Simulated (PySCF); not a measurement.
C2H4ClFSi2.

```xyz
10

F      2.2902     0.7047     0.7748
Si     1.4063    -0.1536    -0.2926
Cl     1.4688    -2.1377     0.2661
C     -0.3198     0.4297    -0.2319
C     -1.4903     0.8284    -0.2161
Si    -3.2372     1.4189    -0.1820
H      2.0122     0.0112    -1.6428
H     -4.0410     0.6192    -1.1657
H     -3.2710     2.8719    -0.5572
H     -3.7896     1.2341     1.2012
```
Charge 0, spin multiplicity 1.

Geometry optimised at PBE-D3(BJ)/def2-SVP. The structure was generated by enumeration; whether it is a known compound was not checked.

These are PBE0/pcSseg-1 in PySCF values and carry that method's errors. Non-relativistic, no solvent.

Computed absolute GIAO shielding of each atom: isotropic value and principal components (ppm):
```csv
atom,σ(iso),σ11,σ22,σ33,span
F1,319.5,261.8,328.0,368.8,106.9
Si2,378.0,350.0,380.0,403.9,54.0
Cl3,862.6,687.8,896.5,1003.4,315.6
C4,67.5,-34.0,-28.6,265.1,299.1
C5,67.5,-27.3,-25.2,254.9,282.2
Si6,444.9,438.5,439.4,456.9,18.3
H7,25.8,22.5,23.5,31.5,9.0
H8,26.9,23.6,25.5,31.6,8.1
H9,26.9,23.5,25.3,31.8,8.2
H10,26.9,23.5,25.4,31.6,8.1
```
